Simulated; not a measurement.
**Preparing CsLi2Cl3 (Immm) as a host crystal**

Aim: the runs on the perfect crystal CsLi2Cl3 (Immm) that a defect calculation needs first.

Program: an electronic-structure code. Level of theory: plane-wave PAW DFPT, PBEsol; dielectric tensors, Born charges and zone-centre modes of the host, in the first sound run; inputs show where later runs differ. Results are calculated unless marked as measured.

This is a report of a sequence of runs, with most program output left out.

## 1. The starting structure

The structure is orthorhombic, space group Immm (No. 71). Conventional cell: a = 4.501 Å, b = 5.123 Å, c = 12.249 Å, α = 90.00°, β = 90.00°, γ = 90.00°. Cs has 12 Cl at 3.41 to 4.20 Å and 10 Li at 3.76 to 4.15 Å nearest. Nearest to Li lie 5 Cl at 2.36 to 2.60 Å. Nearest to Cl lie 4 Li at 2.45 to 2.60 Å and 4 Cs at 3.59 to 4.20 Å. Nearest to Cl lie 2 Li at 2.36 Å and 4 Cs at 3.41 Å. Farther neighbours and most contacts between anions are not listed.

## 2. Dielectric tensors of the host

The response to a uniform electric field gives the electronic dielectric tensor.

eps/input.yaml reads:

```yaml
crystal:
  lattice:
    - [-2.2505386429, 2.5615856673, 6.1244629751]
    - [2.2505386429, -2.5615856673, 6.1244629751]
    - [2.2505386429, 2.5615856673, -6.1244629751]
  atoms:
    - { symbol: Cs, position: [0.5, 0.5, 0.0] }
    - { symbol: Li, position: [0.8071651388, 0.8071651388, 0.0] }
    - { symbol: Li, position: [0.1928348612, 0.1928348612, 0.0] }
    - { symbol: Cl, position: [0.2720695979, 0.7720695979, 0.5] }
    - { symbol: Cl, position: [0.7279304021, 0.2279304021, 0.5] }
    - { symbol: Cl, position: [0.0, 0.0, 0.0] }
basis:
  ecutwfc: 420
hamiltonian:
  xc: pbesol
kpoints:
  mp_grid: { grid: [7, 7, 7] }
scf:
  occupations: { method: fixed }
  max_iter: 100
phonons:
  method: dfpt
  dielectric: true
  rigid_motions: translations
```

Started as:

```sh
> dft run input.yaml --threads 4 --pin off --max-ram 7536MiB --backend cpu --events-out ev --progress --plain --runs-dir out
```

Run time: 6.9 min. Hardware: 4 threads of Arm Neoverse V1, shared host; peak memory 2.7 GiB.

Electronic dielectric tensor:

```
2.85 0.00 0.00
0.00 2.89 0.00
0.00 0.00 2.78
```

Static dielectric tensor:

```
 6.77  0.00  0.00
 0.00 18.28  0.00
 0.00  0.00  7.27
```

The principal values of the electronic dielectric tensor are 2.78, 2.85 and 2.89. The principal values of the static dielectric tensor are 6.77, 7.27 and 18.28.

## 3. Primitive cell on a dense mesh

A dense mesh gives the host's converged energy, against which the supercell's sampling is tested.

This step: plane-wave PAW DFT, PBEsol; single point of the host's primitive cell on a dense mesh.

dense/input.yaml, as its differences from eps/input.yaml of step 2:

```diff
@@ -14,2 +14,3 @@
   ecutwfc: 420
+  xc_grid: 2
 hamiltonian:
@@ -17,9 +18,5 @@
 kpoints:
-  mp_grid: { grid: [7, 7, 7] }
+  mp_grid: { grid: [8, 8, 8] }
 scf:
-  occupations: { method: fixed }
-  max_iter: 100
-phonons:
-  method: dfpt
-  dielectric: true
-  rigid_motions: translations
+  occupations: { method: fermi_dirac, width: 0.01 }
+  max_iter: 80
```

Run time: 4.4 s. Hardware: 4 threads; peak memory 0.58 GiB.

## 4. Self-consistent run

This step: plane-wave PAW DFT, PBEsol; single point of the defect-free supercell, a test of its k-points.

System of this step: CsLi2Cl3 (Immm). The cell holds 72 atoms: 12 Cs, 24 Li and 36 Cl. Cell: a = 13.503 Å, b = 11.191 Å, c = 12.249 Å, α = 90.0°, β = 90.0°, γ = 66.3°.

pristine.sampling/input.yaml reads:

```yaml
crystal:
  lattice:
    - [13.5032318576, 0.0, 0.0]
    - [4.5010772859, 10.2463426693, 0.0]
    - [0.0, 0.0, 12.2489259502]
  atoms:
    - { symbol: Cs, position: [0.0, 0.0, 0.5] }
    - { symbol: Cs, position: [0.0833333333, 0.25, 0.0] }
    - { symbol: Cs, position: [0.1666666667, 0.5, 0.5] }
    - { symbol: Cs, position: [0.25, 0.75, 0.0] }
    - { symbol: Li, position: [0.0, 0.0, 0.8071651388] }
    - { symbol: Li, position: [0.0833333333, 0.25, 0.3071651388] }
    - { symbol: Li, position: [0.1666666667, 0.5, 0.8071651388] }
    - { symbol: Li, position: [0.25, 0.75, 0.3071651388] }
[... 60 atom lines left out ...]
    - { symbol: Cl, position: [0.6666666667, 0.0, 0.0] }
    - { symbol: Cl, position: [0.75, 0.25, 0.5] }
    - { symbol: Cl, position: [0.8333333333, 0.5, 0.0] }
    - { symbol: Cl, position: [0.9166666667, 0.75, 0.5] }
basis:
  ecutwfc: 420
  xc_grid: 2
hamiltonian:
  xc: pbesol
kpoints:
  mp_grid: { grid: [1, 1, 1], shift: [0.25, 0.25, 0.25] }
scf:
  occupations: { method: fermi_dirac, width: 0.01 }
  max_iter: 80
```

Wall time 12 s (4 threads); peak memory 2.9 GiB.

Numbers from this step:

| Item | Value |
| --- | --- |
| energy over dense mesh | 0.001788 eV/atom |

## 5. Defect free supercell relaxed from its symmetric sites

This cell, the one that will hold the defects, is built from the relaxed host. Its coarser k-points can move the atoms a little, so it is relaxed from the symmetric sites, as the reference for the test of stability.

This step: plane-wave PAW DFT, PBEsol; relaxation of the defect-free supercell from its symmetric sites.

pristine.symmetric/input.yaml, as its differences from pristine.sampling/input.yaml of step 4:

```diff
@@ -88 +88,12 @@
   max_iter: 80
+output:
+  forces: true
+relax:
+  f_tol: 0.01
+  max_steps: 60
+  escape_saddle: false
+checkpoint:
+  write: "../pristine.symmetric.run"
+  compress: false
+  write_wavefunctions: false
+  write_every: 100000
```

Elapsed: 22 s, on 4 threads; peak memory 2.9 GiB; 79 s of CPU time.

No atom moved by 0.005 Å in the relaxation.

## 6. Defect free supercell relaxed from displaced atoms

This step: plane-wave PAW DFT, PBEsol; relaxation of the defect-free supercell from random displacements, a test of the host's stability.

pristine.rattled/input.yaml, as its differences from pristine.symmetric/input.yaml of step 5:

```diff
@@ -92,6 +92,6 @@
   f_tol: 0.01
-  max_steps: 60
-  escape_saddle: false
+  max_steps: 120
+  random_displacement: { amplitude: 0.08, seed: 1582 }
 checkpoint:
-  write: "../pristine.symmetric.run"
+  write: "../pristine.rattled.run"
   compress: false
```

Elapsed: 79 s, on 4 threads; peak memory 2.7 GiB; 5 min of CPU time.

The steps of the relaxation:

| step | energy less that of the first step (eV) | largest force component (eV/Å) |
| --- | --- | --- |
| 1 | 0.0000 | 0.4283 |
| 2 | -0.3999 | 0.2193 |
| 3 | -0.5321 | 0.0120 |
| 4 | -0.5335 | 0.0015 |

The relaxation ends 7.4 meV an atom lower than the displaced start, with a largest force component of 0.0015 eV/Å.

## 7. What came out

```json
{
 "electronic dielectric constant": "principal values (2.78, 2.85, 2.89)",
 "static dielectric constant": "principal values (6.77, 7.27, 18.28)",
 "gap on the k-mesh of the response run (PBEsol)": "5.35 eV",
 "supercell relaxed in its symmetry less the displaced and relaxed one": "0.001 eV",
 "energy an atom at one point at (¼, ¼, ¼) less that on the dense mesh": "0.002 eV"
}
```

**Reading.** Step 6: The energy fell by 0.533 eV from the randomly displaced start; against the sites as typed, Cl66 ends farthest off, by 0.01 Å, once the mean shift is taken out. The displaced cell ends within 0.01 eV of the symmetric one relaxed in its symmetry, so no lower structure shows in this supercell. The k-mesh can miss the band edges, so this gap is an upper bound at this level. All at zero temperature.

[Logs are printed without paths, hosts, clocks, repeated set-up lines and the standing remarks that a program may print on its own settings, such as how far it seeks lower states.]

[Hosts, paths, dates, database ids (printed as entryN), source tags and the programs' standing remarks are cut or masked in the printed files.]

[Runs of the host that timed out are not shown.]

[For some hosts the program warned that the k-mesh of the response run may be too coarse for force constants and the static dielectric constant; such warnings are not always shown.]
